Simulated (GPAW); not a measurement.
**rock-salt (TiN)₁₋ₓ(ZrN)ₓ at x = 0.125: the N K absorption edge**

What does the N K edge look like in rock-salt (TiN)₁₋ₓ(ZrN)ₓ at x = 0.125?

Program: GPAW 26.7.0. Level of theory: X-ray absorption from dipole matrix elements to empty bands, plane-wave PAW LDA. Results are calculated unless marked as measured.

### Step 1. The structure

The cell holds 16 atoms: 7 Ti, 8 N and 1 Zr. Its edges and angles: a = 6.056 Å, b = 6.056 Å, c = 6.056 Å, α = 60.0°, β = 60.0°, γ = 60.0°. 16-atom rock-salt cell, 1 of 8 Ti sites taken by Zr at random, lattice constants typed for the ends and interpolated (Vegard).

### Step 2. Relaxation

Bond lengths around the absorber set the edge shape, so the atoms are relaxed before any spectrum.

relax.py

```python
import numpy as np
from ase import Atoms
from ase.parallel import parprint, paropen
from gpaw import GPAW, PW, FermiDirac, Mixer, MixerDif, setup_paths
from ase.optimize import BFGS

atoms = Atoms('TiNTiNTiNTiNTiNTiNZrNTiN',
    cell=[[0, 4.28225, 4.28225],
     [4.28225, 0, 4.28225],
     [4.28225, 4.28225, 0]],
    scaled_positions=[[0.999145, 0.001117, 0.999393],
     [0.749404, 0.247988, 0.250516],
     [0.99748, 0.003086, 0.497568],
     [0.747715, 0.248339, 0.748781],
     [0.999957, 0.501993, 0.001589],
     [0.749851, 0.751088, 0.246044],
     [0.999053, 0.501435, 0.501577],
     [0.753819, 0.749115, 0.748184],
     [0.501187, 0.002558, 0.001195],
     [0.247087, 0.251697, 0.248836],
     [0.498151, 0.002248, 0.497255],
     [0.25111, 0.245562, 0.752991],
     [0.498808, 0.498641, 0.002903],
     [0.245001, 0.74854, 0.248563],
     [0.496547, 0.504008, 0.499593],
     [0.250724, 0.750209, 0.749659]],
    pbc=True)
atoms.calc = GPAW(legacy_gpaw=True, mode=PW(500, force_complex_dtype=True), xc='LDA', setups={},
    kpts={'size': (5, 5, 5), 'gamma': True}, occupations=FermiDirac(0.08),
    charge=0, mixer=Mixer(0.1, 5, 50), maxiter=150,
    convergence={'density': 0.0001, 'eigenstates': 1e-6}, txt='relax.txt')
steps = []
opt = BFGS(atoms, logfile='-')
opt.attach(lambda: steps.append([atoms.get_potential_energy(), float(np.linalg.norm(atoms.get_forces(), axis=1).max())]))
done = opt.run(fmax=0.05, steps=30)
out = dict(done=bool(done), steps=steps, frac=atoms.get_scaled_positions().tolist())
import json
with paropen('out.json', 'w') as f:
    json.dump(out, f)
```

Launch:

```
> OMP_NUM_THREADS=1 mpirun -n 4 gpaw python relax.py
```

Numbers of over 12 decimals in the logs are rounded to 6 here.

The program printed:

```text
Input parameters:
  convergence: {density: 0.0001,
                eigenstates: 1e-06}
  kpts: {gamma: True,
         size: (5, 5, 5)}
  maxiter: 150
  mixer: {backend: pulay,
          beta: 0.1,
          method: separate,
          nmaxold: 5,
          weight: 50}
  mode: {ecut: 500.0,
         force_complex_dtype: True,
         name: pw}
  occupations: {fixmagmom: False,
                name: fermi-dirac,
[...]
Forces in eV/Ang:
[...]
14 Ti   -0.01587    0.02237    0.00885
 15 N     0.00126    0.02990   -0.01177
Step     Time          Energy          fmax
BFGS:    0 02:41:05     -160.017527        1.388612
BFGS:    1 02:42:49     -160.104169        0.933288
BFGS:    2 02:45:00     -160.185744        0.147498
BFGS:    3 02:46:07     -160.187641        0.107483
BFGS:    4 02:47:14     -160.188762        0.068600
BFGS:    5 02:48:21     -160.189667        0.035526
[key lines of the parts left out:]
Converged after 7 iterations.
Dipole moment: (-0.015674, 0.514254, 0.230036) |e|*Ang
Free energy:   -160.189667
Fermi level: 12.15469
```

Wall time 11 min (4 MPI ranks of Arm Neoverse V1, shared host); peak memory 0.46 GiB; 46 min of CPU time.

In 5 steps the energy fell by 172 meV (energies extrapolated to zero smearing) and the largest force to 0.035 eV/Å. Atom 14 (N; the text counts from 1, the script from 0) is among those that moved most, by 0.07 Å.

### Step 3. Ground state of the crystal

The ground state comes first: it tells whether the system has a gap, which decides how the excited electron is treated.

scf.py

```python
import numpy as np
from ase import Atoms
from ase.parallel import parprint, paropen
from gpaw import GPAW, PW, FermiDirac, Mixer, MixerDif, setup_paths
from gpaw.test import gen
setup_paths.insert(0, '.')
gen('N', name='nch1s', xcname='LDA', corehole=(1, 0, 0), write_xml=True)
from gpaw.mpi import world
world.barrier()

atoms = Atoms('TiNTiNTiNTiNTiNTiNZrNTiN',
    cell=[[0, 4.28225, 4.28225],
     [4.28225, 0, 4.28225],
     [4.28225, 4.28225, 0]],
    scaled_positions=[[0.9996782, 0.9999579, 0.9992678],
     [0.7545484, 0.2450556, 0.2551688],
     [0.9985847, 0.0006936, 0.4993551],
     [0.7544739, 0.2450997, 0.7439216],
     [0.9995145, 0.5005072, 0.0002834],
     [0.7490531, 0.7504407, 0.2498084],
     [0.998809, 0.5000833, 0.4999436],
     [0.7548126, 0.7559229, 0.7441854],
     [0.4994053, 0.0005235, 0.9994601],
     [0.2436323, 0.2450461, 0.2552057],
     [0.4989375, 0.0001945, 0.4992414],
     [0.2491818, 0.250356, 0.7498425],
     [0.49942, 0.5004356, 0.9998199],
     [0.2433475, 0.7560869, 0.2551224],
     [0.4981045, 0.5010437, 0.5000098],
     [0.2435768, 0.7561858, 0.7439491]],
    pbc=True)
atoms.calc = calc = GPAW(legacy_gpaw=True, mode=PW(500, force_complex_dtype=True), xc='LDA', setups={1: 'nch1s'},
    kpts={'size': (5, 5, 5), 'gamma': True}, occupations=FermiDirac(0.05),
    charge=0, mixer=Mixer(0.1, 5, 50), maxiter=150,
    convergence={'density': 0.0001, 'eigenstates': 1e-6}, txt='scf.txt')
energy = atoms.get_potential_energy() + calc.get_reference_energy()
ef = calc.get_fermi_level()
out = dict(energy=energy, fermi=ef, forces=atoms.get_forces().tolist())
parprint(f'all-electron energy {energy:.4f} eV, Fermi level {ef:.4f} eV')
ev = np.array([[calc.get_eigenvalues(k, s) for k in range(len(calc.get_ibz_k_points()))] for s in range(calc.get_number_of_spins())])
out['homo'], out['lumo'], out['counts'] = ev[ev < ef].max(), ev[ev > ef].min(), sorted(set((ev < ef).sum((0, 2)).tolist()))
out['filled'] = (ev[:, 0] < ef).sum(1).tolist()
import json
with paropen('out.json', 'w') as f:
    json.dump(out, f)
```

Launch:

```
> OMP_NUM_THREADS=1 mpirun -n 4 gpaw python scf.py
```

The program printed:

```text
Input parameters:
  convergence: {density: 0.0001,
                eigenstates: 1e-06}
  kpts: {gamma: True,
         size: (5, 5, 5)}
  maxiter: 150
  mixer: {backend: pulay,
          beta: 0.1,
          method: separate,
          nmaxold: 5,
          weight: 50}
  mode: {ecut: 500.0,
         force_complex_dtype: True,
         name: pw}
  occupations: {fixmagmom: False,
                name: fermi-dirac,
                width: 0.05}
  setups: {1: nch1s}

Initialize ...

[... PAW data sets ...]

Reference energy: -271771.201660  # eV

Spin-paired calculation

[... convergence settings ...]
Symmetries present (total): 1
  [... symmetry matrices ...]

125 k-points: 5 x 5 x 5 Monkhorst-Pack grid
63 k-points in the irreducible part of the Brillouin zone
       k-points in crystal coordinates                weights
   0:     0.00000000    0.00000000    0.00000000          1/125
   1:     0.00000000    0.00000000    0.20000000          2/125
   2:     0.00000000    0.00000000    0.40000000          2/125
   3:     0.00000000    0.20000000   -0.40000000          2/125
   4:     0.00000000    0.20000000   -0.20000000          2/125
   5:     0.00000000    0.20000000    0.00000000          2/125
   6:     0.00000000    0.20000000    0.20000000          2/125
   7:     0.00000000    0.20000000    0.40000000          2/125
   8:     0.00000000    0.40000000   -0.40000000          2/125
   9:     0.00000000    0.40000000   -0.20000000          2/125
          ...
  62:     0.40000000    0.40000000    0.40000000          2/125

Wave functions: Plane wave expansion
  Cutoff energy: 500.000 eV
  Number of coefficients (min, max): 3943, 4003
  Pulay-stress correction: 0.000000 eV/Ang^3 (de/decut=0.000000)
  Using FFTW library
  Wavefunction extrapolation:
    Improved wavefunction reuse through dual PAW basis

Occupation numbers: Fermi-Dirac:
  width: 0.0500  # eV

Eigensolver
   Davidson(niter=2)

Densities:
  Coarse grid: 32*32*32 grid
  Fine grid: 64*64*64 grid
  Total Charge: 0.000000

Density mixing:
  Method: separate
  Backend: pulay
  Linear mixing parameter: 0.1
  old densities: 5
  Width of damping distribution: 1.1
  Damping of long wavelength oscillations: 50

[... Hamiltonian set-up ...]
Number of atoms: 16
Number of atomic orbitals: 136
Number of bands in calculation: 86
Number of valence electrons: 136
Bands to converge: occupied

... initialized

Initializing position-dependent things.

Density initialized from atomic densities
Creating initial wave functions:
  86 bands from LCAO basis set

                           Ti

                    N
               Ti
        Ti    N
          Ti   N    Zr
        N     Ti   N

             N Ti
        Ti    N
       N

Atomic positions and initial magnetic moments

Positions:
   0 Ti     8.561184    8.559987    8.562942    ( 0.0000,  0.0000,  0.0000)
   1 N      2.142086    4.323861    4.280554    ( 0.0000,  0.0000,  0.0000)
   2 Ti     2.141334    6.414553    4.279160    ( 0.0000,  0.0000,  0.0000)
   3 N      4.235236    6.416504    4.280424    ( 0.0000,  0.0000,  0.0000)
   4 Ti     2.144511    4.281385    6.423468    ( 0.0000,  0.0000,  0.0000)
   5 N      4.283317    4.277375    6.421207    ( 0.0000,  0.0000,  0.0000)
   6 Ti     4.282365    6.418033    6.418632    ( 0.0000,  0.0000,  0.0000)
[...]
13 N      4.330251    2.134573    4.279828    ( 0.0000,  0.0000,  0.0000)
  14 Ti     4.286761    4.274175    4.278602    ( 0.0000,  0.0000,  0.0000)
  15 N      6.423953    4.228833    4.281233    ( 0.0000,  0.0000,  0.0000)

Unit cell:
           periodic     x           y           z      points  spacing
  1. axis:    yes    0.000000    4.282250    4.282250    32     0.1545
  2. axis:    yes    4.282250    0.000000    4.282250    32     0.1545
  3. axis:    yes    4.282250    4.282250    0.000000    32     0.1545

  Lengths:   6.056016   6.056016   6.056016
  Angles:   60.000000  60.000000  60.000000

Effective grid spacing dv^(1/3) = 0.1686

iter:   1  -175.265961
iter:   2  -165.815569   -0.39  -0.98
iter:   3  -159.550932   +0.31  -1.11
iter:   4  -160.072780   -0.51  -1.58
iter:   5  -162.269720   -0.70  -1.58
iter:   6  -160.117883   -0.60  -1.41
iter:   7  -160.242507   -1.17  -2.44
iter:   8  -160.280204   -1.60  -2.26
iter:   9  -160.326258   -1.94  -2.17
iter:  10  -160.280909c  -2.78  -2.09
iter:  11  -160.322933c  -2.85  -2.12
iter:  12  -160.185805   -1.20  -2.06
iter:  13  -160.144494   -1.73  -2.31
iter:  14  -160.130128c  -2.32  -2.44
iter:  15  -160.130648c  -3.16  -2.79
iter:  16  -160.121415c  -2.84  -2.74
iter:  17  -160.121772c  -3.72  -3.33
iter:  18  -160.122000c  -4.19  -3.34
[...]
iter:  23  -160.121731c  -5.37  -3.88
iter:  24  -160.121830c  -4.72  -3.95
iter:  25  -160.121737c  -5.43  -3.75
iter:  26  -160.121760c  -4.75  -4.15c
iter:  27  -160.121742c  -5.38  -4.08c
iter:  28  -160.121732c  -6.29c -4.44c

Converged after 28 iterations.

Dipole moment: (-0.015745, 0.514253, 0.229930) |e|*Ang

Energy contributions relative to reference atoms: (reference = -271771.201660)

Kinetic:       +103.135964
Potential:     -109.353407
External:        +0.000000
XC:            -153.302737
Entropy (-ST):   -0.054761
Local:           -0.574172
SIC:             +0.000000
--------------------------
Free energy:   -160.149112
Extrapolated:  -160.121732

Showing only first 2 kpts
 Kpt  Band  Eigenvalues  Occupancy
  0    66     10.00033    2.00000
  0    67     11.50101    2.00000
  0    68     11.50110    2.00000
  0    69     11.50111    2.00000

  1    66     10.00800    2.00000
  1    67     11.75462    1.99963
  1    68     11.75467    1.99963
  1    69     11.92904    1.98801

Fermi level: 12.18458

No gap
No difference between direct/indirect transitions

Forces in eV/Ang:
  0 Ti    0.02518   -0.00488    0.00543
  1 N    -0.00397   -0.01491   -0.00365
  2 Ti    0.00226    0.02338    0.00999
  3 N     0.02310    0.01307   -0.00502
  4 Ti   -0.01297   -0.03115   -0.01355
  5 N    -0.00711   -0.00560    0.00040
  6 Ti    0.00562    0.00118    0.02233
[...]
13 N    -0.01924    0.00876    0.00379
 14 Ti   -0.01715    0.01732    0.00737
 15 N     0.00111    0.02764   -0.01336
Scalar-relativistic atomic LDA calculation for N (Nitrogen, Z=7)
Core hole in 1s state (1s occupation: 2.0)
300 radial gridpoints.
|------------------------------------------------|
|------------------------------------------------|
[... the atom generator's iteration count ...]

Energy contributions:
-------------------------
Kinetic:      +53.816217
XC:            -6.142385
Potential:   -101.727472
-------------------------
Total:        -54.053639

state      eigenvalue         ekin         rmax
-----------------------------------------------
1s^2.0 :   -14.019608    21.782698        0.149
2s^2.0 :    -0.676924     2.368146        1.016
2p^3.0 :    -0.265967     1.838177        0.965
-----------------------------------------------
(units: Bohr and Hartree)

Generating PAW setup
Kinetic energy of the core from tauc = 43.592016
Cutoffs:
rc(s)=1.140
rc(p)=1.000
rc(d)=1.090
rc(vbar)=1.120
rc(comp)=1.090
rc(nct)=1.140

Kinetic energy of the core states: 43.565395
Charge: 0.0
Core electrons: 2.0
Valence electrons: 5.0
Pseudo-core charge: 0.013034
Shape function alpha=8.417
Pseudo-electron charge 5.012684
state    eigenvalue         norm
--------------------------------
2s(2) :    -0.676924     1.071713
*s    :     0.323076
2p(3) :    -0.265967     0.952074
*p    :     0.734033
*d    :     0.000000
--------------------------------

Diagonalizing with gridspacing h=0.050

state   all-electron     PAW
-------------------------------
2s:      -0.676924    -0.677975
2p:      -0.265967    -0.268121
*d:                    0.048644
*f:                    0.076426
-------------------------------
all-electron energy -271931.3234 eV, Fermi level 12.1846 eV
```

The job ended after 4.8 min (4 MPI ranks; peak memory 0.46 GiB; 19 min of CPU time).

The mesh shows no gap, so the system is treated as a metal and the core electron is put at the Fermi level (neutral cell).

### Step 4. Cell without a hole, the energy reference

The photon energy needs a difference of total energies, so the cell and mesh of the coming hole run are first run without a hole.

scf.py, as its differences from that of step 3:

```diff
@@ -32,3 +32,3 @@
 atoms.calc = calc = GPAW(legacy_gpaw=True, mode=PW(500, force_complex_dtype=True), xc='LDA', setups={1: 'nch1s'},
-    kpts={'size': (5, 5, 5), 'gamma': True}, occupations=FermiDirac(0.05),
+    kpts={'size': (4, 4, 4), 'gamma': True}, occupations=FermiDirac(0.1),
     charge=0, mixer=Mixer(0.1, 5, 50), maxiter=150,
```

The program printed:

```text
Input parameters:
  convergence: {density: 0.0001,
                eigenstates: 1e-06}
  kpts: {gamma: True,
         size: (4, 4, 4)}
  maxiter: 150
  mixer: {backend: pulay,
          beta: 0.1,
          method: separate,
          nmaxold: 5,
          weight: 50}
  mode: {ecut: 500.0,
         force_complex_dtype: True,
         name: pw}
  occupations: {fixmagmom: False,
                name: fermi-dirac,
[...]
2s(2) :    -0.676924     1.071713
*s    :     0.323076
2p(3) :    -0.265967     0.952074
*p    :     0.734033
*d    :     0.000000
--------------------------------

Diagonalizing with gridspacing h=0.050

state   all-electron     PAW
-------------------------------
2s:      -0.676924    -0.677975
2p:      -0.265967    -0.268121
*d:                    0.048644
*f:                    0.076426
-------------------------------
all-electron energy -271931.2592 eV, Fermi level 12.0991 eV
[key lines of the parts left out:]
Converged after 19 iterations.
Dipole moment: (-0.015765, 0.514298, 0.229884) |e|*Ang
Free energy:   -160.192954
Fermi level: 12.09906
```

The job ended after 2 min (4 MPI ranks; peak memory 0.4 GiB).

Reference energy: -271931.259 eV with the cores included.

[end of part 1 of 3]

[Banner, clock and machine lines of the logs are left out without a mark of their own.]

[Logs are printed without paths, hosts, clocks, repeated set-up lines and the standing remarks that a program may print on its own settings, such as how far it seeks lower states.]

[Hosts, paths, dates, database ids (printed as entryN), source tags and the programs' standing remarks are cut or masked in the printed files.]

[Lists of maxima count a maximum above −3 eV only where it reaches 4 % of the highest in the window and stands out from its surroundings by 2 % of it (1.5 % where it reaches 55 %); shoulders and weaker maxima are passed over, and of the rest the first, up to two pre-edge ones and the few strongest are named.]
